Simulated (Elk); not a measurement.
# KEuCl3: moments or none

Wanted: the moments of KEuCl3 and the energy gained by spin polarisation.

Program: Elk 11.2.3 (patched build). Level of theory: LDA (Perdew-Wang); all-electron APW+lo, Dirac cores, scalar-relativistic bands. Results are calculated unless marked as measured.

Report form: the programs' logs are mostly left out.

## Step 1: The structure

Symmetry: P4mm, No. 99, tetragonal system. Conventional cell: a = 5.238 Å, b = 5.238 Å, c = 5.267 Å, α = 90.00°, β = 90.00°, γ = 90.00°. Nearest to K lie 12 Cl at 3.71 Å. Nearest to Eu lie 6 Cl at 2.43 to 2.83 Å. Nearest to Cl lie 2 Eu at 2.43 to 2.83 Å and 4 K at 3.71 Å. Cl has 2 Eu at 2.62 Å and 4 K at 3.71 Å nearest. invented: CsEuCl3 (P4mm) with K for Cs. Farther neighbours and most contacts between anions are not listed.

Coordinates:

```cif
data_structure
_symmetry_space_group_name_H-M 'P 1'
_symmetry_Int_Tables_number 1
_cell_length_a 5.2384
_cell_length_b 5.2384
_cell_length_c 5.2674
_cell_angle_alpha 90.000
_cell_angle_beta 90.000
_cell_angle_gamma 90.000
_cell_volume 144.54
loop_
_atom_site_label
_atom_site_type_symbol
_atom_site_fract_x
_atom_site_fract_y
_atom_site_fract_z
_atom_site_occupancy
K1 K 0.00000 0.00000 0.00000 1
Eu2 Eu 0.50000 0.50000 0.51200 1
Cl3 Cl 0.50000 0.50000 0.97400 1
Cl4 Cl 0.00000 0.50000 0.50000 1
Cl5 Cl 0.50000 0.00000 0.50000 1
```

The cell is a made-up one and need not be a known phase.

## Step 2: Order 1, typed as ferro +

The parallel start comes first: it fits the smallest cell, keeps the most symmetry and shows whether parallel moments form.

Moments are seeded by fields in the spheres (the last three columns under atoms), set against the wanted direction and reduced each loop.

elk.in reads:

```
tasks
  0

xctype
  3

rgkmax
  7.0

nempty
  12

swidth
  0.003

reducebf
  0.6

epsengy
  1e-05

maxscl
  100

lmaxi
  3

spinpol
  .true.

sppath
  './'

avec
  9.89906385247 0.00000000000 0.00000000000
  0.00000000000 9.89906385247 0.00000000000
  0.00000000000 0.00000000000 9.95398118338

atoms
  3
  'K.in'
  1
  0.0000000000 0.0000000000 0.0000000000   0.000000 0.000000 0.000000
  'Eu.in'
  1
  0.5000000000 0.5000000000 0.5120000000   0.000000 0.000000 -0.500000
  'Cl.in'
  3
  0.5000000000 0.5000000000 0.9740000000   0.000000 0.000000 0.000000
  0.0000000000 0.5000000000 0.5000000000   0.000000 0.000000 0.000000
  0.5000000000 0.0000000000 0.5000000000   0.000000 0.000000 0.000000

ngridk
  4 4 4
```

Command:

```bash
$ OMP_NUM_THREADS=4 elk
```

Run time: 97 s. Hardware: 4 threads of Arm Neoverse V2, shared host; peak memory 0.3 GiB; 6.3 min of CPU time.

Spin moment in the muffin-tin sphere by atom:

```csv
atom,spin moment in the muffin-tin sphere (μB)
K1,0.00
Eu2,6.76
Cl3,-0.01
Cl4,-0.01
Cl5,-0.01
```

This step gave:

```
density of states at the Fermi level : 0.3967 states/eV/cell
moment between the spheres           : 0.2415 μB
magnetization                        : 6.972 μB
final state                          : ferromagnetic
```

After 20 cycles the largest moment stands at 6.76 μB.

## Step 3: Start 2: no spin polarisation

A run without seeds gives the energy of the state without moments.

Edit elk.in of step 2 so:

```diff
@@ -15,5 +15,2 @@
 
-reducebf
-  0.6
-
 epsengy
@@ -26,5 +23,2 @@
   3
-
-spinpol
-  .true.
 
@@ -45,3 +39,3 @@
   1
-  0.5000000000 0.5000000000 0.5120000000   0.000000 0.000000 -0.500000
+  0.5000000000 0.5000000000 0.5120000000   0.000000 0.000000 0.000000
   'Cl.in'
```

Command:

```bash
$ OMP_NUM_THREADS=4 elk
```

Wall time 46 s (4 threads); peak memory 0.19 GiB; 2.9 min of CPU time.

This step gave:

- density of states at the Fermi level: 36.89 states/eV/cell
- final state: non-magnetic (no spin polarisation)

It lies 6515 meV a seeded atom over the first start.

## Step 4: An attempt with other settings

An input with a fault is tried, to see how the program answers.

Edit elk.in of step 2 so:

```diff
@@ -22,3 +22,3 @@
 maxscl
-  100
+  60
 
@@ -29,2 +29,8 @@
   .true.
+
+spinorb
+  .true.
+
+socscf
+  20.0
```

Command:

```bash
$ OMP_NUM_THREADS=4 elk
```

The job ended after 4.2 min (4 threads; peak memory 0.35 GiB; 16 min of CPU time).

The run converged, but its input is faulty, so its numbers are not to be trusted.

The fault in the input: spin-orbit coupling scaled twentyfold.

The largest moment is 0 μB against 6.76 μB in the first run, and the free energy lies -102 eV from it.

socscf multiplies the coupling; it must be 1 for a real crystal.

## Step 5: Ranking

These are free energies at a smearing of 0.0816 eV, so its entropy term is in the differences. They are divided by the number of seeded atoms, so that cells of unlike size compare.

Orders:

```csv
start,final state,typed order kept,energy over the lowest (meV a seeded atom),largest sphere moment (μB),net moment (μB a primitive cell),DOS at the Fermi level (states/eV a primitive cell),mesh matched,CPU time (s)
ferro +,ferromagnetic,yes,0,6.757,6.972,0.3967,yes,375.8
no spin polarisation,non-magnetic,-,6515,0,0,36.89,yes,172.9
```

## Step 6: Orbital moments

Orbital moments arise only with spin–orbit coupling, and measured moments hold them.

The run goes on from the saved lowest state, with the moments along the z axis of the cell.

Edit elk.in of step 4 so:

```diff
@@ -1,3 +1,4 @@
 tasks
-  0
+  1
+  15
 
@@ -22,3 +23,3 @@
 maxscl
-  60
+  100
 
@@ -33,4 +34,4 @@
 
-socscf
-  20.0
+cmagz
+  .true.
 
@@ -51,3 +52,3 @@
   1
-  0.5000000000 0.5000000000 0.5120000000   0.000000 0.000000 -0.500000
+  0.5000000000 0.5000000000 0.5120000000   0.000000 0.000000 -0.000500
   'Cl.in'
```

Command:

```bash
$ OMP_NUM_THREADS=4 elk
```

It took 86 s on 4 threads; peak memory 0.43 GiB; 5.6 min of CPU time.

Spin moment in the muffin-tin sphere by atom:

```csv
atom,spin moment in the muffin-tin sphere (μB)
K1,0.00
Eu2,6.71
Cl3,-0.01
Cl4,-0.01
Cl5,-0.01
```

This step gave:

```yaml
density_of_states_at_the_fermi_level: 0.4362 states/eV/cell
moment_between_the_spheres: 0.2382 μB
magnetization: 6.924 μB
final_state: ferromagnetic
```

Orbital moment <L> in the sphere by atom:

```csv
atom,x (μB),y (μB),z (μB),size
K1,0.0000,0.0000,0.0001,0.0001
Eu2,0.0000,0.0000,-0.0925,0.0925
Cl3,0.0000,0.0000,0.0001,0.0001
Cl4,0.0000,0.0000,-0.0004,0.0004
Cl5,0.0000,0.0000,-0.0004,0.0004
```

## Step 7: Results

| Item | Value |
| --- | --- |
| lower run | with moments |
| largest site moment | 6.76 μB |
| energy gained by spin polarisation | 6515 meV a seeded atom |
| with spin–orbit coupling: largest spin moment and its orbital moment | 6.71 and -0.0925 μB |

In words: The crystal holds moments, up to 6.76 μB, and gains 6515 meV a seeded atom by them. The shell is near half filling, so the orbital moment is small beside the spin. A half-filled f shell should have none: without a U, f states near the Fermi level give this artefact. No antiferromagnetic order was tried, so the session says nothing on how the moments order. The f shell is half filled, so the spin-only picture is fair. Without a U the functional spreads the 4f electrons too much, so the state and its energies are unreliable.

[Logs and program files are shortened in this print: banners, set-up blocks, solver, clock and traceback lines can be left out without a mark of their own.]

[Logs are printed without paths, hosts, clocks, repeated set-up lines and the standing remarks that a program may print on its own settings, such as how far it seeks lower states.]

[Hosts, paths, dates, database ids (printed as entryN), source tags and the programs' standing remarks are cut or masked in the printed files.]

[Where a cell is said to come from a database of computed structures, the database is the Materials Project.]
